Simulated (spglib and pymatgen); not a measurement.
The cell below is in an arbitrary setting: basis, origin, orientation and order of atoms are not standard.

```
CELL_PARAMETERS angstrom
     -1.36294    -4.25298     4.82441
      7.38363    -8.90676     3.20083
     -3.16108     1.99489     3.84913
ATOMIC_POSITIONS crystal
  Cu 0.03895 0.43056 0.50033
  Cu 0.03895 0.93056 0.00033
  Cu 0.03895 0.68056 0.25033
  S  0.56247 0.78725 0.35702
  S  0.56247 0.05035 0.09660
  S  0.51543 0.31077 0.88054
  S  0.51543 0.57387 0.66716
  Sb 0.03895 0.18056 0.75033
```

Task: Reduce this cell to its standard setting and name the space group.

Result: Tetragonal, point group -42m, Pearson symbol tI16; the primitive cell holds 8 atoms. Sites, in one of the equivalent choices of origin:

Space group I-42m (No. 121); a = b = 5.365 Å, c = 10.738 Å, α = β = γ = 90.00°

| atom | site | symmetry | x | y | z |
|---|---|---|---|---|---|
| Cu | 4d | -4.. | 0.0000 | 0.5000 | 0.2500 |
| Cu | 2b | -42m | 0.0000 | 0.0000 | 0.5000 |
| Sb | 2a | -42m | 0.0000 | 0.0000 | 0.0000 |
| S | 8i | ..m | 0.2382 | 0.2382 | 0.3684 |

The structure is the DFT-relaxed one (GGA, GGA+U or r2SCAN) of Materials Project entry mp-5702. By spglib and pymatgen, symprec 0.01 Å.
